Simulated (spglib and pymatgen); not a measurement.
**Rb2VAgSe4: one structure**

```
CELL_PARAMETERS angstrom
      0.00000     7.07580    12.26882
      3.02575     0.00000    12.26882
      3.02575     7.07580     0.00000
ATOMIC_POSITIONS crystal
  Rb 0.68091 0.68091 0.31909
  Rb 0.31909 0.31909 0.68091
  Rb 0.56909 0.56909 0.93091
  Rb 0.93091 0.93091 0.56909
  V  0.75000 0.75000 0.75000
  V  0.50000 0.50000 0.50000
  Ag 0.25000 0.25000 0.25000
  Ag 0.00000 0.00000 0.00000
  Se 0.55337 0.33437 0.25037
  Se 0.33437 0.55337 0.86189
  Se 0.86189 0.25037 0.33437
  Se 0.25037 0.86189 0.55337
  Se 0.69663 0.91563 0.99963
  Se 0.91563 0.69663 0.38811
  Se 0.38811 0.99963 0.91563
  Se 0.99963 0.38811 0.69663
```

Q: Give the reciprocal lattice vectors (with 2π) and the volume of the Brillouin zone.

A: rows in 1/Å:
```
-1.0383   0.4440   0.2561
 1.0383  -0.4440   0.2561
 1.0383   0.4440  -0.2561
```

Zone volume 0.4722 Å⁻³.

Q: Reduce the Γ-centred 6×6×6 Monkhorst–Pack mesh by symmetry and time reversal: how many points are left?

A: 46 of 216.

Coordinates from mp-14635 of the Materials Project (computed, not measured). (spglib and pymatgen; tolerance 0.01 Å.)
